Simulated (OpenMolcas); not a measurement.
System: [NiCl6]4-, a model complex in vacuum: trigonal octahedron, bonds 59° from the threefold axis, Ni–Cl 2.47 Å; shape imposed, not necessarily the one it adopts.

Parameters from SA-CASSCF(8,5) on the 3d orbitals, ANO-RCC-VTZP on Ni and ANO-RCC-VDZ on Cl, scalar-relativistic DKH2, RICD integrals (OpenMolcas):

| Quantity | Result |
|---|---|
| B (Racah) | 1278 cm⁻¹ |
| C (Racah) | 4721 cm⁻¹ |
| mean splitting between the two sets of d orbitals | 3840 cm⁻¹ |
| One-electron ligand-field levels | 0, 252, 252, 4000, 4000 cm⁻¹ |

The parameters are least-squares fits to the active-space integrals of the highest spin's orbitals (rms remainder 169 cm⁻¹), not to the state energies.

Q: List the lowest spin-free CASSCF states.

A: 
```json
[
 {"state": "³A₂g(1)", "orbital degeneracy": "1", "energy (cm⁻¹)": "0.0"},
 {"state": "³A₁g", "orbital degeneracy": "1", "energy (cm⁻¹)": "3630"},
 {"state": "³Eg(1)", "orbital degeneracy": "2", "energy (cm⁻¹)": "3760"},
 {"state": "³Eg(2)", "orbital degeneracy": "2", "energy (cm⁻¹)": "6420"},
 {"state": "³A₂g(2)", "orbital degeneracy": "1", "energy (cm⁻¹)": "6880"},
 {"state": "¹Eg(1)", "orbital degeneracy": "2", "energy (cm⁻¹)": "17710"},
 {"state": "¹A₁g(1)", "orbital degeneracy": "1", "energy (cm⁻¹)": "20470"},
 {"state": "¹Eg(2)", "orbital degeneracy": "2", "energy (cm⁻¹)": "20910"},
 {"state": "³A₂g(3)", "orbital degeneracy": "1", "energy (cm⁻¹)": "23180"}
]
```

The minimal active space holds the metal's open shell only. The geometry is a model, so the numbers describe that model and not a measured compound. CASSCF on this space leaves out dynamic correlation. Anions stand alone here, with no counter-ions or solvent.
